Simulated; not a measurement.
Isomers of CH5BOS, B3LYP-D3(BJ)/def2-TZVP minima from an xTB search, which can miss the lowest.
Isomer 1, SMILES CB(O)S (charge 0, multiplicity 1):
| atom | x (Å) | y (Å) | z (Å) |
|---|---|---|---|
| C | -1.0383 | -0.3402 | -0.0973 |
| B | 0.3153 | 0.3737 | 0.2391 |
| O | 0.3117 | 1.7092 | 0.5061 |
| S | 1.9198 | -0.5175 | 0.2922 |
| H | -1.2553 | -1.1297 | 0.6275 |
| H | -0.9978 | -0.8229 | -1.0773 |
| H | -1.8718 | 0.3635 | -0.0956 |
| H | 1.1696 | 2.0972 | 0.7084 |
| H | 1.4467 | -1.7334 | -0.0199 |
Isomer 2, SMILES CSBO (charge 0, multiplicity 1, Z-matrix in Å and degrees):
```
S
B 1 1.8073
O 2 1.3572 1 121.80
H 3 0.9640 2 115.29 1 0.28
H 2 1.1911 3 117.85 4 -179.88
C 1 1.8274 2 102.20 5 0.69
H 6 1.0868 1 110.47 2 -55.73
H 6 1.0870 7 110.15 1 -122.36
H 6 1.0877 7 109.33 8 -120.15
```

Cores are frozen in the correlated methods. MP2 and its Hartree–Fock in cc-pV(Q+d)Z are density fitted.

Programs: an electronic-structure code (Gaussian basis) for Hartree–Fock, density functionals and correlated methods.

The energy of isomer 2 above isomer 1 is E(isomer 2) − E(isomer 1). Total energies (hartree):

| level | isomer 2 | isomer 1 |
|---|---|---|
| HF/cc-pV(T+d)Z | -538.0056104 | -538.0276006 |
| MP2/cc-pV(T+d)Z | -538.7018022 | -538.7246007 |
| HF/cc-pV(Q+d)Z | -538.0192270 | -538.0410976 |
| MP2/cc-pV(Q+d)Z | -538.7673101 | -538.7898120 |
| CCSD(T)/cc-pV(T+d)Z | -538.7696327 | -538.7925034 |

Work out the energy of isomer 2 above isomer 1 at the basis-set limit: extrapolate the MP2 correlation part as X⁻³, take Hartree–Fock from the larger set, and add the CCSD(T) − MP2 difference of cc-pV(T+d)Z.


1. Differences (1 hartree = 627.509 kcal/mol): HF/cc-pV(T+d)Z 13.799; MP2/cc-pV(T+d)Z 14.306; HF/cc-pV(Q+d)Z 13.724; MP2/cc-pV(Q+d)Z 14.120; CCSD(T)/cc-pV(T+d)Z 14.352.
2. Correlation parts, MP2 less HF: 0.507 in cc-pV(T+d)Z (X = 3), 0.396 in cc-pV(Q+d)Z (X = 4).
3. Limit (4³·(0.396) − 3³·(0.507))/(4³ − 3³) = 0.315; with HF/cc-pV(Q+d)Z it gives 14.039.
4. CCSD(T) less MP2 in cc-pV(T+d)Z: 0.045.
Result: 14.08 kcal/mol, against 14.31 at MP2/cc-pV(T+d)Z. It is an estimate of this method's limit, not of the exact value.

The program is a quantum-chemistry and plane-wave code.
